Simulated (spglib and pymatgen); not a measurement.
Simulated powder pattern, Cu Kα, λ = 1.54184 Å (kinematic, ideal powder, no thermal factors, no anomalous dispersion; the 14 strongest lines at most, above 1 %, up to 2θ = 90°):

```csv
2θ (°),I/Imax (%)
20.13,90
27.22,100
34.09,34
35.81,75
38.87,22
44.15,24
47.81,18
52.64,22
53.87,62
56.14,16
63.48,14
68.40,18
69.22,13
81.56,14
```

Problem. To which candidate does the pattern belong?
(A) Cr2SiO4, Fddd, origin choice 1 (No. 70), a = 5.6545 Å, b = 9.8672 Å, c = 11.2222 Å, α = β = γ = 90.00°
(B) HfVSi, P4/nmm, origin choice 1 (No. 129), a = b = 3.6475 Å, c = 7.1390 Å, α = β = γ = 90.00°
(C) HfSiO4, I4₁/amd, origin choice 1 (No. 141), a = b = 6.5534 Å, c = 5.9645 Å, α = β = γ = 90.00°
(D) Ca3SiO, Imma (No. 74), a = 6.6504 Å, b = 9.4098 Å, c = 6.6695 Å, α = β = γ = 90.00°

Solution. C, HfSiO4, I4₁/amd, origin choice 1 (No. 141), a = b = 6.5534 Å, c = 5.9645 Å, α = β = γ = 90.00°

Other candidates: Cr2SiO4, DFT-relaxed, Materials Project mp-18800; HfVSi, DFT-relaxed, Materials Project mp-1018720; Ca3SiO, DFT-relaxed, Materials Project mp-1205330.

The structure is the DFT-relaxed one (GGA, GGA+U or r2SCAN) of Materials Project entry mp-4609. (spglib and pymatgen; tolerance 0.01 Å.)
